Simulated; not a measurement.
Subject: the energy of the reaction as written. Reaction: 3 cell B → cell A. A negative value means that the right-hand side lies lower.

Cell A: a slab of PtTe2 (P-3m1) cut along (0001), 9 atoms, hexagonal cell of 4.05 Å (14.2 Å²), symmetry P-3m1, 12.9 Å thick under 16 Å of vacuum, in-plane vectors held at the crystal's; planes from bottom to top: (Te | Pt | Te) × 3, in three layers with no bond between them; all atoms within 0.5 Å of the crystal's sites, so no reconstruction; partly filled levels (a metallic host or states in the gap) with PBE; spin state with PBE: run without spin, k-point mesh 8×8×1.
```
CELL_PARAMETERS angstrom
      4.05286     0.00000     0.00000
     -2.02643     3.50988     0.00000
      0.00000     0.00000    28.46813
ATOMIC_POSITIONS crystal
  Te 0.66667 0.33333 0.27297
  Pt 0.00000 0.00000 0.32156
  Te 0.33333 0.66667 0.36861
  Te 0.66667 0.33333 0.45221
  Pt 0.00000 0.00000 0.50000
  Te 0.33333 0.66667 0.54779
  Te 0.66667 0.33333 0.63139
  Pt 0.00000 0.00000 0.67844
  Te 0.33333 0.66667 0.72703
```

Cell B: a layer of PtTe2 (P-3m1), 3 atoms, hexagonal cell of 4.05 Å (14.2 Å²), symmetry P-3m1, 2.7 Å thick under 16 Å of vacuum, in-plane vectors held at the crystal's; planes from bottom to top: Te | Pt | Te; all atoms within 0.5 Å of the crystal's sites, so no reconstruction; spin state with PBE: run without spin, k-point mesh 8×8×1.
```
CELL_PARAMETERS angstrom
      4.05286     0.00000     0.00000
     -2.02643     3.50988     0.00000
      0.00000     0.00000    18.56110
ATOMIC_POSITIONS crystal
  Te 0.66667 0.33333 0.42630
  Pt 0.00000 0.00000 0.50000
  Te 0.33333 0.66667 0.57370
```

All numbers come from an electronic-structure code, plane waves with PAW, the program's default PAW set, cutoff 420 eV. The structures are at rest with PBE+D3(BJ), within the held lattices; other levels are single points on them. Neutral cells; Fermi-Dirac smearing of at most 0.05 eV in the solids, energies taken to zero width. The lattices are those relaxed with PBE+D3(BJ), so at other levels the solids can be strained, which adds to the spread. A dispersion term (D3(BJ), or D4 for r2SCAN) was computed beside these levels and is taken off wherever the name lacks it. Nuclei at rest; no vibrational terms. The structures are the rest points that the relaxations reached, not proven lowest. The runs are scalar-relativistic, without spin-orbit coupling. Values are for these cell sizes.

Q: What is the computed value (PBE+D3(BJ))?

A: -1.37 eV, for 3 cell B → cell A.

Q: How does the value move with the functional?

A: 
```tsv
Level	value (eV)	less PBE+D3(BJ)
PBE	-0.02	1.35
```

The levels span 1.35 eV, from PBE+D3(BJ) (-1.37) to PBE (-0.02).
